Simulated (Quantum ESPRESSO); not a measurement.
Rb₂LiAsF₆, space group Fm-3m (No. 225):

```
LiRb2AsF6
1.0
    0.00000     4.26269     4.26269
    4.26269     0.00000     4.26269
    4.26269     4.26269     0.00000
Rb Li As F
2 1 1 6
Direct
  0.25000   0.25000   0.25000
  0.75000   0.75000   0.75000
  0.50000   0.50000   0.50000
  0.00000   0.00000   0.00000
  0.24489   0.24489   0.75511
  0.75511   0.75511   0.24489
  0.75511   0.24489   0.24489
  0.24489   0.75511   0.75511
  0.24489   0.75511   0.24489
  0.75511   0.24489   0.75511
```
The geometry is a computed Materials Project entry, not a measured one. It is Rb2LiAsF6 in Fm-3m; whether this form has been observed was not checked. Stability against distortions was not tested.

```csv
site,Wyckoff letter,site symmetry
Rb,c,-43m
Li,b,m-3m
As,a,m-3m
F,e,4mm
```

Cores are frozen. Against all-electron runs on small test molecules, this scheme's |Vzz| missed by −6 to +4 % (−29 % in KF) on F.

Where does symmetry force the field gradient to vanish or to be axial, and what does a PBE PAW density (pw.x of a modified build of Quantum ESPRESSO, JTH datasets) with the all-electron reconstruction of Petrilli and co-workers give?


```tsv
site	by symmetry	Vzz (a.u.)	η_Q
Rb	vanishes (cubic site)	0	–
Li	vanishes (cubic site)	0	–
As	vanishes (cubic site)	0	–
F	axial, η = 0 (an axis of order 3 or more)	0.899	0.00
```
